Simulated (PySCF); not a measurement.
Computed shifts of a molecule C3H4O2Si, PBE/pcSseg-1 run with PySCF, GIAO, gas phase, equivalent atoms averaged, in ppm (number of nuclei): ¹³C: 173.4 (1), 155.9 (1), 152.2 (1). ²⁹Si: -4.3 (1). ¹H: 7.76 (1), 7.35 (1), 5.93 (2). References: ¹⁷O against H2O (σ = 334.3 ppm); ¹³C against TMS (σ = 182.0 ppm); ²⁹Si against TMS (σ = 335.4 ppm); ¹H against TMS (σ = 31.49 ppm), references at their B3LYP-D3(BJ)/def2-TZVP geometries, non-relativistic. Geometry optimised at PBE-D3(BJ)/def2-SVP. Other conformers were not sampled.

Which molecule gave these data?
A) O=C1CC(=O)[SiH2]1
B) O=C1C=CO[SiH2]1
C) O=C1C=C[SiH2]O1
D) C=C1O[SiH2]C1=O

C, O=C1C=C[SiH2]O1
